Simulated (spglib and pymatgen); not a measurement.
**RbCuCl₃ in Pbcn**

Space group Pbcn (No. 60); a = 7.046 Å, b = 11.808 Å, c = 6.227 Å, α = β = γ = 90.00°

```json
[
 {"atom": "Rb", "site": "4c", "symmetry": ".2.", "x": "0.0000", "y": "0.3384", "z": "0.2500"},
 {"atom": "Cu", "site": "4a", "symmetry": "-1", "x": "0.0000", "y": "0.0000", "z": "0.0000"},
 {"atom": "Cl", "site": "4c", "symmetry": ".2.", "x": "0.0000", "y": "0.1475", "z": "0.7500"},
 {"atom": "Cl", "site": "8d", "symmetry": "1", "x": "0.2422", "y": "0.0858", "z": "0.3172"}
]
```

Q: List all atoms of the conventional cell.

A: 20 atoms, in fractional coordinates:

| atom | x | y | z |
|---|---|---|---|
| Rb | 0.0000 | 0.3384 | 0.2500 |
| Rb | 0.0000 | 0.6616 | 0.7500 |
| Rb | 0.5000 | 0.1616 | 0.7500 |
| Rb | 0.5000 | 0.8384 | 0.2500 |
| Cu | 0.0000 | 0.0000 | 0.0000 |
| Cu | 0.0000 | 0.0000 | 0.5000 |
| Cu | 0.5000 | 0.5000 | 0.0000 |
| Cu | 0.5000 | 0.5000 | 0.5000 |
| Cl | 0.0000 | 0.1475 | 0.7500 |
| Cl | 0.0000 | 0.8525 | 0.2500 |
| Cl | 0.5000 | 0.3525 | 0.2500 |
| Cl | 0.5000 | 0.6475 | 0.7500 |
| Cl | 0.2422 | 0.0858 | 0.3172 |
| Cl | 0.2422 | 0.9142 | 0.8172 |
| Cl | 0.2578 | 0.4142 | 0.8172 |
| Cl | 0.2578 | 0.5858 | 0.3172 |
| Cl | 0.7422 | 0.4142 | 0.6828 |
| Cl | 0.7422 | 0.5858 | 0.1828 |
| Cl | 0.7578 | 0.0858 | 0.1828 |
| Cl | 0.7578 | 0.9142 | 0.6828 |

The structure is the DFT-relaxed one (GGA, GGA+U or r2SCAN) of Materials Project entry mp-23055. Worked out with spglib and pymatgen to 0.01 Å.
